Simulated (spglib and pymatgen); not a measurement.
# Mn3As2 in C2/m

```cif
data_As8Mn12
_chemical_formula_sum 'Mn12 As8'
_space_group_name_H-M_alt 'C2/m'
_space_group_IT_number 12
_space_group_name_Hall '-C 2y'
_cell_length_a 12.86731
_cell_length_b 3.48132
_cell_length_c 8.70218
_cell_angle_alpha 90.000
_cell_angle_beta 131.708
_cell_angle_gamma 90.000
loop_
_atom_site_label
_atom_site_type_symbol
_atom_site_symmetry_multiplicity
_atom_site_Wyckoff_symbol
_atom_site_fract_x
_atom_site_fract_y
_atom_site_fract_z
_atom_site_occupancy
Mn1 Mn 4 i 0.30427 0.00000 0.67379 1
Mn2 Mn 4 i 0.39279 0.00000 0.09046 1
Mn3 Mn 2 d 0.00000 0.50000 0.50000 1
Mn4 Mn 2 a 0.00000 0.00000 0.00000 1
As1 As 4 i 0.06005 0.00000 0.34495 1
As2 As 4 i 0.24954 0.00000 0.17920 1
```

### Question
How many optical modes are there at Γ, of which symmetry, and which show in IR and Raman spectra?

### Answer
Point group 2/m, 10 atoms in the primitive cell, 30 modes. Γ = 8Ag + 4Bg + 6Au + 12Bu. Acoustic: Au + 2Bu. IR active: 5Au + 10Bu. Raman active: 8Ag + 4Bg. Silent: none. (Labels as in phonopy's character tables, standard setting.)

Coordinates from mp-28916 of the Materials Project (computed, not measured). Worked out with spglib and pymatgen to 0.01 Å.
